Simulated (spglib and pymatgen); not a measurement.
Simulated powder pattern, Cu Kα, λ = 1.54184 Å (kinematic, ideal powder, no thermal factors, no anomalous dispersion; the 14 strongest lines at most, above 1 %, up to 2θ = 90°):

| 2θ (°) | I/Imax (%) |
|---|---|
| 13.14 | 27 |
| 24.89 | 88 |
| 32.82 | 88 |
| 34.04 | 62 |
| 40.14 | 26 |
| 40.37 | 100 |
| 42.85 | 70 |
| 50.19 | 27 |
| 55.82 | 30 |
| 59.03 | 21 |
| 60.15 | 30 |
| 62.21 | 22 |
| 75.65 | 20 |
| 76.81 | 29 |

Problem. Pick the candidate that matches the pattern.
A. Sm(SiNi)2, I4/mmm (No. 139), a = b = 3.9968 Å, c = 9.5447 Å, α = β = γ = 90.00°
B. Sm(GeRu)2, I4/mmm (No. 139), a = b = 4.2576 Å, c = 9.9445 Å, α = β = γ = 90.00°
C. Sm(SiAu)2, I4/mmm (No. 139), a = b = 4.2945 Å, c = 10.1541 Å, α = β = γ = 90.00°
D. SmSiRu, P4/nmm, origin choice 1 (No. 129), a = b = 4.2211 Å, c = 6.7402 Å, α = β = γ = 90.00°

Solution. D, SmSiRu, P4/nmm, origin choice 1 (No. 129), a = b = 4.2211 Å, c = 6.7402 Å, α = β = γ = 90.00°

Other candidates: Sm(SiAu)2, DFT-relaxed, Materials Project mp-13466; Sm(SiNi)2, DFT-relaxed, Materials Project mp-3939; Sm(GeRu)2, DFT-relaxed, Materials Project mp-21224.

Structure: Materials Project mp-8655, relaxed with DFT. Worked out with spglib and pymatgen to 0.01 Å.
